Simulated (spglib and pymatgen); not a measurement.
**Ho$_{3}$Co$_{2}$Si$_{7}$ structure problem**

```cif
data_Co4Ho6Si14
_chemical_formula_sum 'Ho6 Co4 Si14'
_space_group_name_H-M_alt 'Amm2'
_space_group_IT_number 38
_space_group_name_Hall 'A 2 -2'
_cell_length_a 4.03270
_cell_length_b 3.97614
_cell_length_c 24.51111
_cell_angle_alpha 90.000
_cell_angle_beta 90.000
_cell_angle_gamma 90.000
loop_
_atom_site_label
_atom_site_type_symbol
_atom_site_symmetry_multiplicity
_atom_site_Wyckoff_symbol
_atom_site_fract_x
_atom_site_fract_y
_atom_site_fract_z
_atom_site_occupancy
Ho1 Ho 2 b 0.50000 0.50000 0.59770 1
Ho2 Ho 2 b 0.50000 0.50000 0.96600 1
Ho3 Ho 2 a 0.00000 0.00000 0.78100 1
Co1 Co 2 a 0.00000 0.00000 0.65280 1
Co2 Co 2 a 0.00000 0.00000 0.91130 1
Si1 Si 2 a 0.00000 0.00000 0.37110 1
Si2 Si 2 a 0.00000 0.00000 0.56100 1
Si3 Si 2 b 0.50000 0.50000 0.37080 1
Si4 Si 2 a 0.00000 0.00000 0.00340 1
Si5 Si 2 a 0.00000 0.00000 0.19330 1
Si6 Si 2 b 0.50000 0.50000 0.79520 1
Si7 Si 2 b 0.50000 0.50000 0.19320 1
```

Which lines does a powder of this crystal give with neutron radiation (λ = 1.5401 Å)?

Simulated powder pattern, neutron, λ = 1.5401 Å (kinematic, ideal powder, no thermal factors, coherent scattering alone; the 30 strongest lines at most, above 1 %, up to 2θ = 90°):

```json
[
 {"2θ (°)": "24.88", "d (Å)": "3.575", "I/Imax (%)": "6.3", "hkl": "(013)"},
 {"2θ (°)": "31.13", "d (Å)": "2.870", "I/Imax (%)": "4.5", "hkl": "(106)"},
 {"2θ (°)": "31.78", "d (Å)": "2.813", "I/Imax (%)": "5.7", "hkl": "(111)"},
 {"2θ (°)": "33.46", "d (Å)": "2.675", "I/Imax (%)": "5.3", "hkl": "(113)"},
 {"2θ (°)": "36.61", "d (Å)": "2.452", "I/Imax (%)": "100", "hkl": "(115)"},
 {"2θ (°)": "36.62", "d (Å)": "2.451", "I/Imax (%)": "13", "hkl": "(0 0 10)"},
 {"2θ (°)": "36.80", "d (Å)": "2.440", "I/Imax (%)": "17", "hkl": "(108)"},
 {"2θ (°)": "40.08", "d (Å)": "2.247", "I/Imax (%)": "13", "hkl": "(019)"},
 {"2θ (°)": "40.95", "d (Å)": "2.202", "I/Imax (%)": "10", "hkl": "(117)"},
 {"2θ (°)": "44.90", "d (Å)": "2.016", "I/Imax (%)": "29", "hkl": "(200)"},
 {"2θ (°)": "45.58", "d (Å)": "1.988", "I/Imax (%)": "28", "hkl": "(020)"},
 {"2θ (°)": "46.68", "d (Å)": "1.944", "I/Imax (%)": "8.3", "hkl": "(0 1 11)"},
 {"2θ (°)": "53.74", "d (Å)": "1.704", "I/Imax (%)": "6.6", "hkl": "(0 1 13)"},
 {"2θ (°)": "57.30", "d (Å)": "1.606", "I/Imax (%)": "9.9", "hkl": "(1 0 14)"},
 {"2θ (°)": "59.28", "d (Å)": "1.557", "I/Imax (%)": "12", "hkl": "(2 0 10)"},
 {"2θ (°)": "59.83", "d (Å)": "1.544", "I/Imax (%)": "12", "hkl": "(0 2 10)"},
 {"2θ (°)": "59.95", "d (Å)": "1.541", "I/Imax (%)": "15", "hkl": "(128)"},
 {"2θ (°)": "61.75", "d (Å)": "1.501", "I/Imax (%)": "13", "hkl": "(219)"},
 {"2θ (°)": "65.91", "d (Å)": "1.416", "I/Imax (%)": "31", "hkl": "(220)"},
 {"2θ (°)": "65.93", "d (Å)": "1.415", "I/Imax (%)": "7.6", "hkl": "(1 1 15)"},
 {"2θ (°)": "66.77", "d (Å)": "1.399", "I/Imax (%)": "9.4", "hkl": "(2 1 11)"},
 {"2θ (°)": "72.56", "d (Å)": "1.301", "I/Imax (%)": "8.6", "hkl": "(2 1 13)"},
 {"2θ (°)": "73.65", "d (Å)": "1.285", "I/Imax (%)": "24", "hkl": "(1 1 17)"},
 {"2θ (°)": "76.11", "d (Å)": "1.249", "I/Imax (%)": "13", "hkl": "(1 2 14)"},
 {"2θ (°)": "77.33", "d (Å)": "1.233", "I/Imax (%)": "31", "hkl": "(315)"},
 {"2θ (°)": "77.45", "d (Å)": "1.231", "I/Imax (%)": "5.4", "hkl": "(308)"},
 {"2θ (°)": "77.83", "d (Å)": "1.226", "I/Imax (%)": "16", "hkl": "(2 2 10)"},
 {"2θ (°)": "78.31", "d (Å)": "1.220", "I/Imax (%)": "30", "hkl": "(135)"},
 {"2θ (°)": "82.88", "d (Å)": "1.164", "I/Imax (%)": "5.8", "hkl": "(2 2 12)"},
 {"2θ (°)": "87.44", "d (Å)": "1.114", "I/Imax (%)": "7.2", "hkl": "(0 0 22)"}
]
```

Structure: Materials Project mp-1212314, relaxed with DFT. By spglib and pymatgen, symprec 0.01 Å.
